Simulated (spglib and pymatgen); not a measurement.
## Y5(NiTe)2: a form to analyse

```cif
data_Ni8Te8Y20
_chemical_formula_sum 'Y20 Ni8 Te8'
_space_group_name_H-M_alt 'Cmcm'
_space_group_IT_number 63
_space_group_name_Hall '-C 2c 2'
_cell_length_a 4.01858
_cell_length_b 15.12216
_cell_length_c 15.03516
_cell_angle_alpha 90.000
_cell_angle_beta 90.000
_cell_angle_gamma 90.000
loop_
_space_group_symop_operation_xyz
  'x, y, z'
  '-x, -y, -z'
  '-x, -y, z+1/2'
  'x, y, -z+1/2'
  'x, -y, -z'
  '-x, y, z'
  '-x, y, -z+1/2'
  'x, -y, z+1/2'
  'x+1/2, y+1/2, z'
  '-x+1/2, -y+1/2, -z'
  '-x+1/2, -y+1/2, z+1/2'
  'x+1/2, y+1/2, -z+1/2'
  'x+1/2, -y+1/2, -z'
  '-x+1/2, y+1/2, z'
  '-x+1/2, y+1/2, -z+1/2'
  'x+1/2, -y+1/2, z+1/2'
loop_
_atom_site_label
_atom_site_type_symbol
_atom_site_symmetry_multiplicity
_atom_site_Wyckoff_symbol
_atom_site_fract_x
_atom_site_fract_y
_atom_site_fract_z
_atom_site_occupancy
Y1 Y 8 f 0.00000 0.04005 0.62328 1
Y2 Y 8 f 0.00000 0.25880 0.12751 1
Y3 Y 4 c 0.00000 0.60501 0.25000 1
Ni1 Ni 4 c 0.00000 0.41251 0.25000 1
Ni2 Ni 4 c 0.00000 0.18533 0.75000 1
Te1 Te 8 f 0.00000 0.61536 0.03974 1
```

**Question.** List the strongest reflections for Mo Kα radiation (λ = 0.71073 Å).

**Answer.** Simulated powder pattern, Mo Kα, λ = 0.71073 Å (kinematic, ideal powder, no thermal factors, no anomalous dispersion; the 30 strongest lines at most, above 1 %, up to 2θ = 45°):

```json
[
 {"2θ (°)": "9.76", "d (Å)": "4.177", "I/Imax (%)": "13", "hkl": "(023)"},
 {"2θ (°)": "10.50", "d (Å)": "3.884", "I/Imax (%)": "14", "hkl": "(110)"},
 {"2θ (°)": "12.99", "d (Å)": "3.142", "I/Imax (%)": "43", "hkl": "(130)"},
 {"2θ (°)": "13.27", "d (Å)": "3.076", "I/Imax (%)": "70", "hkl": "(131)"},
 {"2θ (°)": "14.08", "d (Å)": "2.899", "I/Imax (%)": "19", "hkl": "(132)"},
 {"2θ (°)": "14.61", "d (Å)": "2.794", "I/Imax (%)": "33", "hkl": "(025)"},
 {"2θ (°)": "15.12", "d (Å)": "2.701", "I/Imax (%)": "100", "hkl": "(114)"},
 {"2θ (°)": "15.32", "d (Å)": "2.666", "I/Imax (%)": "99", "hkl": "(044)"},
 {"2θ (°)": "15.34", "d (Å)": "2.662", "I/Imax (%)": "90", "hkl": "(133)"},
 {"2θ (°)": "16.21", "d (Å)": "2.520", "I/Imax (%)": "16", "hkl": "(060)"},
 {"2θ (°)": "16.44", "d (Å)": "2.486", "I/Imax (%)": "31", "hkl": "(061)"},
 {"2θ (°)": "16.91", "d (Å)": "2.417", "I/Imax (%)": "52", "hkl": "(150)"},
 {"2θ (°)": "17.19", "d (Å)": "2.378", "I/Imax (%)": "63", "hkl": "(115)"},
 {"2θ (°)": "18.16", "d (Å)": "2.252", "I/Imax (%)": "12", "hkl": "(063)"},
 {"2θ (°)": "19.81", "d (Å)": "2.066", "I/Imax (%)": "21", "hkl": "(027)"},
 {"2θ (°)": "20.14", "d (Å)": "2.033", "I/Imax (%)": "35", "hkl": "(154)"},
 {"2θ (°)": "20.37", "d (Å)": "2.009", "I/Imax (%)": "58", "hkl": "(200)"},
 {"2θ (°)": "21.80", "d (Å)": "1.879", "I/Imax (%)": "23", "hkl": "(008)+(117)"},
 {"2θ (°)": "25.16", "d (Å)": "1.631", "I/Imax (%)": "16", "hkl": "(225)+(029)"},
 {"2θ (°)": "25.54", "d (Å)": "1.608", "I/Imax (%)": "36", "hkl": "(175)"},
 {"2θ (°)": "25.59", "d (Å)": "1.604", "I/Imax (%)": "48", "hkl": "(244)"},
 {"2θ (°)": "26.29", "d (Å)": "1.563", "I/Imax (%)": "17", "hkl": "(261)"},
 {"2θ (°)": "26.50", "d (Å)": "1.550", "I/Imax (%)": "26", "hkl": "(190)"},
 {"2θ (°)": "27.88", "d (Å)": "1.475", "I/Imax (%)": "19", "hkl": "(139)"},
 {"2θ (°)": "28.56", "d (Å)": "1.440", "I/Imax (%)": "14", "hkl": "(227)"},
 {"2θ (°)": "28.90", "d (Å)": "1.424", "I/Imax (%)": "27", "hkl": "(177)"},
 {"2θ (°)": "29.35", "d (Å)": "1.403", "I/Imax (%)": "17", "hkl": "(0 10 4)"},
 {"2θ (°)": "29.57", "d (Å)": "1.392", "I/Imax (%)": "13", "hkl": "(069)+(265)"},
 {"2θ (°)": "32.94", "d (Å)": "1.253", "I/Imax (%)": "16", "hkl": "(333)+(1 3 11)"},
 {"2θ (°)": "35.99", "d (Å)": "1.150", "I/Imax (%)": "18", "hkl": "(2 10 4)+(336)"}
]
```

The structure is the DFT-relaxed one (GGA, GGA+U or r2SCAN) of Materials Project entry mp-1207773. Analysis: spglib and pymatgen, 0.01 Å.
